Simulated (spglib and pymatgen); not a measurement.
ErPO₄ in I4₁/amd

Space group I4₁/amd, origin choice 1 (No. 141); a = b = 6.8147 Å, c = 5.9769 Å, α = β = γ = 90.00°

```
atom  site  symmetry       x       y       z
----  ----  --------  ------  ------  ------
Er      4a      -4m2  0.0000  0.0000  0.0000
P       4b      -4m2  0.0000  0.0000  0.5000
O      16h       .m.  0.3239  0.0000  0.0894
```

### Question
What layers does a cut along (001) meet, and what is the surface unit cell?

### Answer
Surface mesh 6.815 Å × 6.815 Å, angle 90.0°, area 46.44 Å². The stacking repeats (up to a lateral shift) every 2.988 Å. Layers (atoms within 0.1 Å grouped), per mesh:

```json
[
 {"layer": "1", "height (Å)": "0.00", "atoms": "Er P", "gap to next (Å)": "0.53"},
 {"layer": "2", "height (Å)": "0.53", "atoms": "O2", "gap to next (Å)": "0.43"},
 {"layer": "3", "height (Å)": "0.96", "atoms": "O2", "gap to next (Å)": "0.53"},
 {"layer": "4", "height (Å)": "1.49", "atoms": "Er P", "gap to next (Å)": "0.53"},
 {"layer": "5", "height (Å)": "2.03", "atoms": "O2", "gap to next (Å)": "0.43"},
 {"layer": "6", "height (Å)": "2.45", "atoms": "O2", "gap to next (Å)": "0.53"}
]
```

The structure is the DFT-relaxed one (GGA, GGA+U or r2SCAN) of Materials Project entry mp-4006. Analysis: spglib and pymatgen, 0.01 Å.
